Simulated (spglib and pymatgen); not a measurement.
Gd(GePd)₂: a form to analyse

An unreduced description of a crystal follows.

```yaml
crystal:
  lattice:
    - [-4.01762, -4.28856, 0.56681]
    - [-2.50086, -7.51229, 2.89178]
    - [-2.78893, 0.90985, 3.08099]
  atoms:
    - { symbol: Gd, position: [0.86678, 0.14074, 0.25202] }
    - { symbol: Ge, position: [0.72651, 0.52083, 0.63211] }
    - { symbol: Ge, position: [0.00705, 0.76065, 0.87193] }
    - { symbol: Pd, position: [0.61678, 0.89074, 0.50202] }
    - { symbol: Pd, position: [0.11678, 0.39074, 0.00202] }
```

Task: What is the symmetry of this crystal? Give space group, standard cell and sites.

Result: Tetragonal, point group 4/mmm, Pearson symbol tI10; the primitive cell holds 5 atoms. Sites, in one of the equivalent choices of origin:

Space group I4/mmm (No. 139); a = 4.254 Å, b = 4.254 Å, c = 10.160 Å, α = 90.00°, β = 90.00°, γ = 90.00°

| atom | site | symmetry | x | y | z |
|---|---|---|---|---|---|
| Gd | 2a | 4/mmm | 0.0000 | 0.0000 | 0.0000 |
| Ge | 4e | 4mm | 0.0000 | 0.0000 | 0.3801 |
| Pd | 4d | -4m2 | 0.0000 | 0.5000 | 0.2500 |

The structure is the DFT-relaxed one (GGA, GGA+U or r2SCAN) of Materials Project entry mp-22181. By spglib and pymatgen, symprec 0.01 Å.
